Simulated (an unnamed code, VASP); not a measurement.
**Cross-check of ZrF3 between VASP and the unnamed code**

Wanted: the spread between two codes on one cell, functional and k mesh. Of the first pair: The structure shown is the start of the unnamed-code relaxation below; VASP solves that cell, so the two are compared at the walk's first step.

Main program and level: unnamed code; plane waves, with VASP 6.6.1 beside it; PBEsol.

### Step 1. Starting point

The cell holds 8 atoms: 2 Zr and 6 F. Its edges and angles: a = 5.188 Å, b = 5.188 Å, c = 28.448 Å, α = 90.0°, β = 90.0°, γ = 120.0°. Vacuum lies along c. The height across the vacuum is the one that the program set for its solve, not the one typed.

Coordinates:

```cif
data_structure
_symmetry_space_group_name_H-M 'P 1'
_symmetry_Int_Tables_number 1
_cell_length_a 5.1875
_cell_length_b 5.1875
_cell_length_c 28.4480
_cell_angle_alpha 90.000
_cell_angle_beta 90.000
_cell_angle_gamma 120.000
_cell_volume 662.98
loop_
_atom_site_label
_atom_site_type_symbol
_atom_site_fract_x
_atom_site_fract_y
_atom_site_fract_z
_atom_site_occupancy
Zr1 Zr 0.33333 0.66667 0.32206 1
Zr2 Zr 0.66667 0.33333 0.32206 1
F3 F 0.36000 0.00000 0.36291 1
F4 F 0.00000 0.36000 0.36291 1
F5 F 0.64000 0.64000 0.36291 1
F6 F 0.64000 0.00000 0.28121 1
F7 F 0.00000 0.64000 0.28121 1
F8 F 0.36000 0.36000 0.28121 1
```

### Step 2. The unnamed code: relaxation, PBEsol

The unnamed code runs on its default PAW (the set named soft_2) files.

The two programs are compared at the cell with which this relaxation starts, whose forces are those of its first step.

File input.yaml:

```yaml
crystal:
  lattice:
    - [5.1875, 0.0, 0.0]
    - [-2.59375, 4.4925067821, 0.0]
    - [0.0, 0.0, 18.324]
  atoms:
    - { symbol: Zr, position: [0.3333333333, 0.6666666667, 0.5] }
    - { symbol: Zr, position: [0.6666666667, 0.3333333333, 0.5] }
    - { symbol: F, position: [0.36, 0.0, 0.5634141017] }
    - { symbol: F, position: [0.0, 0.36, 0.5634141017] }
    - { symbol: F, position: [0.64, 0.64, 0.5634141017] }
    - { symbol: F, position: [0.64, 0.0, 0.4365858983] }
    - { symbol: F, position: [0.0, 0.64, 0.4365858983] }
    - { symbol: F, position: [0.36, 0.36, 0.4365858983] }
  periodic: [true, true, false]
kpoints:
  mp_grid: { grid: [6, 6, 1] }
hamiltonian:
  xc: pbesol
scf:
  occupations: { method: fermi_dirac, width: 0.02 }
relax:
  f_tol: 0.01
  max_steps: 80
  cell: {}
```

Started as:

```
dft run input.yaml --threads 4 --pin off --max-ram 14745MiB --backend cpu --events-out ev --progress --plain --runs-dir out
```

Numbers of over 12 decimals in the logs are rounded to 6 here.

The program printed:

```text
Warning: crystal.periodic: the lattice vector that does not repeat stood 0.000° off the slab's normal, 18.324 Å along it as the deck builds it. The run solves the slab on a vector along the normal, 28.448 Å long, with every atom where it was (on the deck's vector they left 16.00 Å outside them, and the widest stretch free of ions among them is 1.16 Å). A fractional position that the run reports is one of the run's ce [...]
crystal.periodic: the lattice vector that does not repeat stood 0.000° off the slab's normal, 18.324 Å along it as the deck builds it. The run solves the slab on a vector along the normal, 28.448 Å long, with every atom where it was (on the deck's vector they left 16.00 Å outside them, and the widest stretch free of ions among them is 1.16 Å). A fractional position that the run reports is one of the run's cell, which [...]
Engine: dft, aarch64-unknown-linux-gnu
Pseudopotentials: kind: paw
Pseudopotential: Zr, paw, valence charge 12, recommended cutoff 420 eV (normal), Zr.paw
Pseudopotential: F, paw, valence charge 7, recommended cutoff 420 eV (normal), F.paw
Functional definition: PBEsol
  exchange = pbesol_x
  correlation = pbesol_c
Crystal: 8 atoms, lattice volume = 662.977 Å³
Basis set: ecut = 420 eV, 12953 PW (Γ), exchange–correlation on 72×72×384 points (8 copies of the dense FFT grid, shifted against one another)
Bands: 41, of which v1, the nominal top of the filled ones, is band 33 counted from 1 (32 counted from 0)
Symmetry: 12 space group operations
Space group: P-31m (ITA 162), of the structure as read, at distance tolerance 8.7e-5 Å
k-points: 7 of 36
Non-local potential: Zr, projectors of the file, l = 0: 3, l = 1: 2, l = 2: 2, l = 3: 2
Non-local potential: F, projectors of the file, l = 0: 2, l = 1: 2, l = 2: 1
PAW form: soft (Blöchl's): semilocal exchange-correlation on the pseudo side does not see the compensation charge
PAW frozen core: Zr, regenerated for the run's functional, and the local potential with it (the file was generated under x = pbe(κ = 0.804, μ = 0.219515), c = pbe(β = 0.066725))
PAW frozen core: F, regenerated for the run's functional, and the local potential with it (the file was generated under x = pbe(κ = 0.804, μ = 0.219515), c = pbe(β = 0.066725))
PAW one-centre angular grid: Zr, 590 points (default); XC on 64 Gauss nodes
[...]
Crystal: 8 atoms, lattice volume = 702.782 Å³
Basis set: ecut = 420 eV, 13745 PW (Γ), exchange–correlation on 72×72×384 points (8 copies of the dense FFT grid, shifted against one another)
iter 1 solved again at ethr=1.10e-6 eV; its pass at ethr=3.10e-3 eV (dr2=7.26e-4 eV) is discarded
SCF iter   1: F=—  HF=-13068.426521 eV  |F-HF|=—  |Δ(HF+E_count)|=         —  Δρ=3.41e-4  dr2=5.67e-4  ethr=1.10e-6  ⟨swp⟩=4.1  Hψ=1711  notcnv=0
preconditioner: auto → LDOS  [metal: Δε(μ)=0.044 eV  Ē_g=9.141 eV  σ=0.020 eV  W_gap=0.50  n_scr=82 (ndim 8)  ℏωp=8.6 eV  f_vac=0.819  D(μ)=13.39/eV (n_scr^D=82)  β→1.0]
SCF iter   2: F=—  HF=-13068.426348 eV  |F-HF|=—  |Δ(HF+E_count)|=   1.72e-4  Δρ=1.31e-4  dr2=1.03e-4  ethr=8.59e-7  ⟨swp⟩=2.0  Hψ=463  notcnv=0
SCF iter   3: F=—  HF=-13068.426775 eV  |F-HF|=—  |Δ(HF+E_count)|=   4.27e-4  Δρ=7.30e-5  dr2=4.82e-5  ethr=1.56e-7  ⟨swp⟩=2.4  Hψ=528  notcnv=0
SCF iter   4: F=—  HF=-13068.426801 eV  |F-HF|=—  |Δ(HF+E_count)|=   2.52e-5  Δρ=5.25e-5  dr2=2.51e-5  ethr=7.30e-8  ⟨swp⟩=1.7  Hψ=337  notcnv=0
SCF iter   5: F=—  HF=-13068.426805 eV  |F-HF|=—  |Δ(HF+E_count)|=   4.83e-6  Δρ=1.49e-5  dr2=1.69e-6  ethr=3.80e-8  ⟨swp⟩=2.7  Hψ=476  notcnv=0
SCF iter   6: F=—  HF=-13068.426810 eV  |F-HF|=—  |Δ(HF+E_count)|=   4.24e-6  Δρ=5.93e-6  dr2=1.87e-7  ethr=2.56e-9  ⟨swp⟩=3.0  Hψ=619  notcnv=0
SCF iter   7: F=-13068.426811 eV  HF=-13068.426810 eV  |F-HF|=5.04e-7  |Δ(HF+E_count)|=   5.99e-7  Δρ=1.66e-6  dr2=1.25e-8  ethr=2.44e-10  ⟨swp⟩=6.0  Hψ=1172  notcnv=0
SCF 7 converged in 7 iterations: F = -13068.426811 eV  dr2 = 1.25e-8
relax step   7: F+E_penalty+E_count = -13068.42681081 eV  Δ(F+E_penalty+E_count) = +1.410e-3 eV  max|allowed force component| = 2.203e-3 eV/Å  Δτ_max = 0.0072 Å  P = +0.089 N/m  Ω = 702.782 Å³  energy of the carried Pulay correction = -4.019e-3 eV  fix = [c, alpha, beta]  reactions: c +0.000 N/m  (7 SCF iters, dr2 threshold 1.61e-7 eV, accepted)
[...]
relax step   8: F+E_penalty+E_count = -13068.42523152 eV  Δ(F+E_penalty+E_count) = +1.579e-3 eV  max|allowed force component| = 7.056e-5 eV/Å  Δτ_max = 0.0034 Å  P = +0.002 N/m  Ω = 705.242 Å³  energy of the carried Pulay correction = -5.871e-3 eV  fix = [c, alpha, beta]  reactions: c +0.000 N/m  (7 SCF iters, dr2 threshold 1.31e-8 eV, accepted)
[...]
relax step   9: F+E_penalty+E_count = -13068.43147965 eV  Δ(F+E_penalty+E_count) = -6.248e-3 eV  max|allowed force component| = 5.914e-5 eV/Å  Δτ_max = 0.0000 Å  P = +0.024 N/m  Ω = 705.242 Å³  fix = [c, alpha, beta]  reactions: c +0.000 N/m  stress off target by 2.41e-2 N/m on what of the cell is left free  SCF on the basis re-selected at this cell (its energy is not comparable with the rows above)  (8 SCF iters)
basis re-selected at this cell: Δ(F+E_penalty+E_count) = -6.248e-3 eV, ΔP = +0.022 N/m vs the last step (what re-selecting the basis moved, of the pressure what is left beyond the Pulay correction that the steps carried, after the strain that the cell walked since its last selection, with what the two solves' SCF thresholds leave and, on support functions, any second-order correction that the steps lacked; it is no m [...]
SCF converged after 8 iterations
Free energy (F): -13068.431480 eV
Harris-Foulkes:  -13068.431480 eV  (|F-HF|=4.86e-10)
Internal energy: -13068.415326 eV  (E = F + TS)
E sigma→0 (E₀):  -13068.423403 eV
Entropy (-TS):   -0.016153 eV (-2.019 meV/atom)
Fermi energy:    -3.929132 eV
--- Per-component energies (eV) ---
  E_band       = -1392.650580
  E_kinetic    = 1904.265691
  E_local      = -99404.414959  (includes V_loc(G=0)·N_el)
  E_nonlocal   = 602.718703
  E_hartree    = 48523.858392
  E_xc         = -791.507744
  E_vxc        = -987.433129  (∫ρ·V_xc dr)
  E_paw        = -6960.499235  (= ΣΔE_a)
  E_vpaw       = -555.515860  (= ΣTr[D̂ρ^β])
  E_aug_tail   = 0.012239  (compensation charges beyond the density's cutoff)
  E_ewald      = 43056.565489
  E_core_change = 0.586097  (= ΣΔE_core)
  E_smearing   = -0.016153  (= −TS)
  E_closure    = -0.000000  (closes the sum)
  Σ components = -13068.431480   (vs F -13068.431480, Δ=0.00e0)
--- Forces (eV/Å), atoms counted from 1 ---
  atom   1  Zr    -0.00000000    -0.00000000     0.00000000
  atom   2  Zr     0.00000000     0.00000000    -0.00000000
  atom   3  F     -0.00005914     0.00000000    -0.00004710
  atom   4  F      0.00002957    -0.00005121    -0.00004710
  atom   5  F      0.00002957     0.00005121    -0.00004710
  atom   6  F      0.00005914    -0.00000000     0.00004710
  atom   7  F     -0.00002957     0.00005121     0.00004710
  atom   8  F     -0.00002957    -0.00005121     0.00004710
  max |Σ_I F_I| component: 1.16e-17 eV/Å
--- 2D stress c σ (N/m, compression-positive) ---
        0.024094      -0.000000      -0.000000
        0.000000       0.024094       0.000000
       -0.000000       0.000000       0.000000
  P = ½ c Tr σ = 0.0241 N/m
--- Relaxed structure (7 steps of the walk, 7 accepted, 2 SCFs on fresh bases) ---
  F+E_penalty+E_count = -13068.43147965 eV   max|allowed force component| = 5.914e-5 eV/Å   (the final SCF, on the basis selected at the relaxed cell)
  cell:  # Å, volume = 705.2421 Å³
    - [5.350297, 0, 0]
    - [-2.675149, 4.633493, 0]
    - [0, 0, 28.448000]
  atoms:
    - { symbol: Zr, position: [0.333333, 0.666667, 0.322061] }
    - { symbol: Zr, position: [0.666667, 0.333333, 0.322061] }
    - { symbol: F, position: [0.341750, 0, 0.363490] }
    - { symbol: F, position: [-2.7755575615628914e-17, 0.341750, 0.363490] }
    - { symbol: F, position: [0.658250, 0.658250, 0.363490] }
    - { symbol: F, position: [0.658250, 0, 0.280632] }
    - { symbol: F, position: [5.551115123125783e-17, 0.658250, 0.280632] }
    - { symbol: F, position: [0.341750, 0.341750, 0.280632] }
```

Run time: 35 s. Hardware: 4 threads of Arm Neoverse V1, shared host; peak memory 1.1 GiB.

### Step 3. VASP: single point, PBEsol, start cell, pair 1

The same cell, functional, mesh and smearing now go to VASP, with its own data sets.

Lines of VASP's logs that name or quote its potential files are left out.

File INCAR:

```
SYSTEM = ZrF3
PREC = Accurate
ENCUT = 520
EDIFF = 1E-06
NELM = 120
ISMEAR = -1
SIGMA = 0.02
LREAL = .FALSE.
ALGO = Normal
GGA = PS
NBANDS = 41
LASPH = .TRUE.
LORBIT = 11
LWAVE = .FALSE.
LCHARG = .FALSE.
ISIF = 2
LDIPOL = .TRUE.
IDIPOL = 3
DIPOL = 0.5 0.5 0.322
LVHAR = .TRUE.
GGA_COMPAT = .FALSE.
NELMDL = -8
KPAR = 2
```

File POSCAR:

```
ZrF3
1.0
    5.1875000000      0.0000000000      0.0000000000
   -2.5937500000      4.4925070000      0.0000000000
    0.0000000000      0.0000000000     28.4480000000
Zr F
2 6
Direct
    0.3333333704      0.6666667409      0.3220613048
    0.6666666296      0.3333332591      0.3220613048
    0.3600000000      0.0000000000      0.3629077615
    0.9999999421      0.3599998843      0.3629077615
    0.6399999466      0.6399998932      0.3629077615
    0.6400000000      0.0000000000      0.2812148481
    0.9999999466      0.6399998932      0.2812148481
    0.3599999421      0.3599998843      0.2812148481
```

File KPOINTS:

```
Automatic mesh
0
Gamma
6 6 1
0 0 0
```

Potentials, in the order of the species: Zr_sv and F (PBE family, release 64).

Started as:

```
mpirun -np 2 vasp_std
```

The program printed:

```text
[banner, memory and clock lines left out]
running    2 mpi-ranks, on    1 nodes
 distrk:  each k-point on    1 cores,    2 groups
 distr:  one band on    1 cores,    1 groups

 POSCAR found type information on POSCAR ZrF
 POSCAR found :  2 types and       8 ions
|                                                                             |
|               ----> ADVICE to this user running VASP <----                  |
|                                                                             |
|     You enforced a specific xc type in the INCAR file but a different       |
|     [... a line on the potential file left out ...]
|     I HOPE YOU KNOW WHAT YOU ARE DOING!                                     |
|                                                                             |

 LDA part: xc-table for (Slater+PW92), standard interpolation
 POSCAR, INCAR and KPOINTS ok, starting setup
 FFT: planning ... GRIDC
 FFT: planning ... GRID_SOFT
 FFT: planning ... GRID
 WAVECAR not read
 entering main loop
       N       E                     dE             d eps       ncg     rms          rms(c)
DAV:   1     0.703917106695E+03    0.70392E+03   -0.29914E+04   766   0.124E+03
DAV:   2     0.552476720085E+02   -0.64867E+03   -0.62942E+03   904   0.319E+02
DAV:   3    -0.549138835262E+02   -0.11016E+03   -0.10940E+03   792   0.131E+02
DAV:   4    -0.589554480026E+02   -0.40416E+01   -0.40215E+01   801   0.257E+01
DAV:   5    -0.591516557805E+02   -0.19621E+00   -0.19613E+00   835   0.415E+00
DAV:   6    -0.591548750834E+02   -0.32193E-02   -0.32188E-02   763   0.668E-01
DAV:   7    -0.591549818047E+02   -0.10672E-03   -0.10672E-03   844   0.974E-02
DAV:   8    -0.591549836712E+02   -0.18665E-05   -0.18660E-05   756   0.148E-02    0.395E+01
DAV:   9    -0.541735694768E+02    0.49814E+01   -0.23371E+01   658   0.319E+01    0.203E+01
DAV:  10    -0.542618057347E+02   -0.88236E-01   -0.21368E+00   724   0.768E+00    0.776E+00
DAV:  11    -0.542614070979E+02    0.39864E-03   -0.99017E-02   760   0.214E+00    0.794E-01
DAV:  12    -0.542581581792E+02    0.32489E-02   -0.40064E-02   690   0.112E+00    0.536E-01
DAV:  13    -0.542563509557E+02    0.18072E-02   -0.79336E-03   708   0.713E-01    0.898E-02
DAV:  14    -0.542565594343E+02   -0.20848E-03   -0.56448E-04   692   0.175E-01    0.516E-02
[...]
DAV:  18    -0.542582067527E+02   -0.23864E-03   -0.12285E-05   673   0.193E-02    0.111E-02
DAV:  19    -0.542585365454E+02   -0.32979E-03   -0.26213E-05   600   0.188E-02    0.468E-03
DAV:  20    -0.542586264024E+02   -0.89857E-04   -0.47273E-06   576   0.844E-03    0.144E-03
DAV:  21    -0.542586797493E+02   -0.53347E-04   -0.27355E-06   536   0.422E-03    0.840E-04
DAV:  22    -0.542587002099E+02   -0.20461E-04   -0.60231E-07   461   0.243E-03    0.638E-04
DAV:  23    -0.542587131814E+02   -0.12972E-04   -0.38534E-07   428   0.193E-03    0.348E-04
DAV:  24    -0.542587168408E+02   -0.36594E-05   -0.92093E-08   436   0.112E-03    0.333E-04
DAV:  25    -0.542587177968E+02   -0.95600E-06   -0.90128E-09   457   0.497E-04
   1 F= -.54258718E+02 E0= -.54252246E+02  d E =-.129436E-01
```

Parts of OUTCAR (step 3):

```text
ion  position               nearest neighbor table
   1  0.333  0.667  0.322-   3 2.03   6 2.03   7 2.03   5 2.03   4 2.03   8 2.03   2 3.00   2 3.00
                             2 3.00
   2  0.667  0.333  0.322-   6 2.03   3 2.03   7 2.03   5 2.03   4 2.03   8 2.03   1 3.00   1 3.00
                             1 3.00
   3  0.360  0.000  0.363-   1 2.03   2 2.03
   4  1.000  0.360  0.363-   2 2.03   1 2.03
   5  0.640  0.640  0.363-   2 2.03   1 2.03
   6  0.640  0.000  0.281-   2 2.03   1 2.03
   7  1.000  0.640  0.281-   2 2.03   1 2.03
   8  0.360  0.360  0.281-   2 2.03   1 2.03

  LATTYP: Found a hexagonal cell.
 ALAT       =     5.1875000000
 C/A-ratio  =     5.4839518072

 Subroutine GETGRP returns: Found 12 space group operations
 (whereof  6 operations were pure point group operations)

The static configuration has the point symmetry C_3v.
 The point group associated with its full space group is D_3d.

 Found      7 irreducible k-points:

   k-points           NKPTS =      7   k-points in BZ     NKDIM =      7   number of bands    NBANDS=     41

   dimension x,y,z NGX =    40 NGY =   40 NGZ =  216
   dimension x,y,z NGXF=    80 NGYF=   80 NGZF=  432

   ENCUT  =  520.0 eV  38.22 Ry    6.18 a.u.   9.65  9.65 52.89*2*pi/ulx,y,z

   NELECT =      66.0000    total number of electrons

 k-points in reciprocal lattice and weights: Automatic mesh
   0.00000000  0.00000000  0.00000000       0.028
   0.16666667  0.00000000  0.00000000       0.167
   0.33333333 -0.00000000  0.00000000       0.167
   0.50000000  0.00000000  0.00000000       0.083
   0.16666667  0.16666667  0.00000000       0.167
   0.33333333  0.16666667  0.00000000       0.333
   0.33333333  0.33333333  0.00000000       0.056

 dipolmoment           0.000000      0.000000     -0.000003 electrons x Angstroem

 average (electrostatic) potential at core
       1 -87.0843       2 -87.0843       3 -84.6913       4 -84.6912       5 -84.6912
       6 -84.6912       7 -84.6912       8 -84.6912

 E-fermi :  -1.7055

 k-point     1 :       0.0000    0.0000    0.0000
  band No.  band energies     occupation
    ...
     28      -9.3025      2.00000
     29      -9.3025      2.00000
     30      -9.2908      2.00000
     31      -9.2601      2.00000
     32      -9.2601      2.00000
     33      -1.1430      0.00000
     34      -0.9513      0.00000
     35      -0.9513      0.00000
     36      -0.8127      0.00000
     37      -0.8127      0.00000
    ...

 k-point     2 :       0.1667    0.0000    0.0000
  band No.  band energies     occupation
    ...
     28      -9.4592      2.00000
     29      -9.3862      2.00000
     30      -9.3309      2.00000
     31      -9.2854      2.00000
     32      -9.2316      2.00000
     33      -1.5180      0.00017
     34      -1.2201      0.00000
     35      -1.1144      0.00000
     36      -0.5762      0.00000
     37      -0.4733      0.00000
    ...

 k-point     3 :       0.3333   -0.0000    0.0000
  band No.  band energies     occupation
    ...
     29      -9.4168      2.00000
     30      -9.3274      2.00000
     31      -9.2572      2.00000
     32      -9.2024      2.00000
     33      -1.9037      1.99990
     34      -1.4734      0.00002
     35      -1.3559      0.00000
     36      -0.3814      0.00000
     37      -0.1219      0.00000
     38       0.5308      0.00000
    ...

  Total       13.2885454     13.2885467     12.3232952      0.0000000      0.0000000      0.0000000
  in kB       32.1136312     32.1136343     29.7809690      0.0000000      0.0000000      0.0000000
  external PRESSURE =      31.3360782 kB  Pullay stress =       0.0000000 kB

  energy-cutoff  :      520.00
  volume of cell :      662.98
      direct lattice vectors                 reciprocal lattice vectors
     5.187500000  0.000000000  0.000000000     0.192771084  0.111296432  0.000000000
    -2.593750000  4.492507000  0.000000000     0.000000000  0.222592864  0.000000000
     0.000000000  0.000000000 28.448000000     0.000000000  0.000000000  0.035151856

 POSITION                                       TOTAL-FORCE (eV/Angst)
 -----------------------------------------------------------------------------------
     -0.00000      2.99501      9.16200         0.000000      0.000000     -0.000000
      2.59375      1.49750      9.16200         0.000000      0.000000     -0.000000
      1.86750      0.00000     10.32400        -1.265998      0.000000      1.809161
      4.25375      1.61730     10.32400         0.632999     -1.096386      1.809161
      1.66000      2.87520     10.32400         0.632999      1.096386      1.809161
      3.32000      0.00000      8.00000         1.265998      0.000000     -1.809161
      3.52750      2.87520      8.00000        -0.632999      1.096386     -1.809161
      0.93375      1.61730      8.00000        -0.632999     -1.096386     -1.809161
 -----------------------------------------------------------------------------------
    total drift:                                0.000001      0.003797      0.001236

  FREE ENERGIE OF THE ION-ELECTRON SYSTEM (eV)
  ---------------------------------------------------
  free  energy   TOTEN  =       -54.2587177968 eV

  energy  without entropy=      -54.2457741873  energy(sigma->0) =      -54.25224599

 vacuum level on the upper side and lower side of the slab         1.568         1.568

 total charge
# of ion       s       p       d       tot
------------------------------------------
    1        2.167   6.060   1.754   9.981
    2        2.167   6.060   1.754   9.981
    3        1.742   4.381   0.000   6.122
    4        1.742   4.381   0.000   6.122
    5        1.742   4.381   0.000   6.122
    6        1.742   4.381   0.000   6.122
    7        1.742   4.381   0.000   6.122
    8        1.742   4.381   0.000   6.122
--------------------------------------------------
tot         14.783  38.404   3.509  56.697

[... 3 further parts left out ...]
```

(Continued in part 2 of 2.)

[Lines on the potential files, build, host, timing and source positions are cut from VASP's logs without a mark.]

[Logs are printed without paths, hosts, clocks, repeated set-up lines and the standing remarks that a program may print on its own settings, such as how far it seeks lower states.]

[Hosts, paths, dates, database ids (printed as entryN), source tags and the programs' standing remarks are cut or masked in the printed files.]

[VASP runs that did not converge can be left out without a line of their own.]
